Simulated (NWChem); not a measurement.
Molecule: C₃H₆Se; SMILES C([Se]C)=C

```xyz
10

C     -0.1132    -2.4190     0.1312
C     -0.5666    -1.1990    -0.1663
Se     0.4554     0.3859    -0.0208
C     -1.0212     1.6413     0.1039
H      0.8841    -2.5876     0.5480
H     -0.7373    -3.2992    -0.0465
H     -1.5733    -1.0570    -0.5764
H     -1.6843     1.5423    -0.7664
H     -0.5812     2.6476     0.1025
H     -1.5853     1.4941     1.0341
```
Atoms are numbered in this order, from 1.

Results from NWChem. Pople sets run with spherical d functions. Structure relaxed at the PBE0/def2-SVP level.

### Question
Among these, which level gives the highest value of “highest occupied level (eV)”?
A) PBE0/6-31G*
B) PBE0/3-21G
C) PBE0/6-311G**
D) PBE0/STO-3G

### Answer
D, PBE0/STO-3G. Values: PBE0/6-311G** -5.96; PBE0/6-31G* -5.82; PBE0/3-21G -5.74; PBE0/STO-3G -3.76
